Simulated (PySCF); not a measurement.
Gas-phase reaction: 2 CHF₂ + 2 CH₂CHF → 2 C₃H₄ (propyne) + 3 F₂

Computed with PySCF and rigid-rotor harmonic-oscillator thermochemistry at 1 bar. † marks an energy on the PBE0/def2-TZVP geometry and frequencies; other levels use their own. Open shells (unrestricted): CHF₂ (multiplicity 2); the rest are closed-shell singlets. CHF₂: computed as isolated molecules; such fragments, hydroxides, amides, oligomers or adducts are transient or little studied in the gas.

PBE/def2-SVP gives ΔH°(298 K) = 1180 kJ.

### Question
What do PBE0/def2-QZVP†, PBE0/def2-SVP†, r2SCAN/def2-TZVP† give?

### Answer
PBE0/def2-QZVP†: 1226 kJ; PBE0/def2-SVP†: 1256 kJ; r2SCAN/def2-TZVP†: 1218 kJ. For scale, ΔH°(298 K) is 1180 kJ at this level, 1176 kJ at ωB97M-V/def2-TZVP†, and runs from 842 to 1418 kJ over the 20 levels computed († marks an energy on the PBE0/def2-TZVP geometry).
